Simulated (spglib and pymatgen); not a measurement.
BaZnAsF: a form to analyse

A powder of BaZnAsF is tetragonal.

Simulated powder pattern, Ag Kα, λ = 0.560885 Å (kinematic, ideal powder, no thermal factors, no anomalous dispersion; the 18 strongest lines at most, above 1 %, up to 2θ = 30°):

```tsv
2θ (°)	I/Imax (%)
8.19	9.8
10.04	100
10.59	16
11.10	12
12.53	51
14.99	42
15.35	24
17.10	30
18.07	46
20.14	8.6
21.26	15
21.52	18
23.56	12
24.76	14
25.20	17
27.41	14
28.05	10
29.45	10
```

Problem. Assign Miller indices and find the cell.

Solution. Centring P, a = 4.299 Å, b = 4.299 Å, c = 9.622 Å, α = 90.00°, β = 90.00°, γ = 90.00°. Lines: 8.19° (101), 10.04° (102)+(003), 10.59° (110), 11.10° (111), 12.53° (112)+(103), 14.99° (200), 15.35° (104), 17.10° (114), 18.07° (212)+(203), 20.14° (006), 21.26° (220), 21.52° (214), 23.56° (302)+(223), 24.76° (312)+(303), 25.20° (206), 27.41° (314)+(321), 28.05° (322), 29.45° (226). The structure behind the pattern has space group P4/nmm, origin choice 1 (No. 129); the lines alone need not fix it.

The structure is the DFT-relaxed one (GGA, GGA+U or r2SCAN) of Materials Project entry mp-1079320. Analysis: spglib and pymatgen, 0.01 Å.
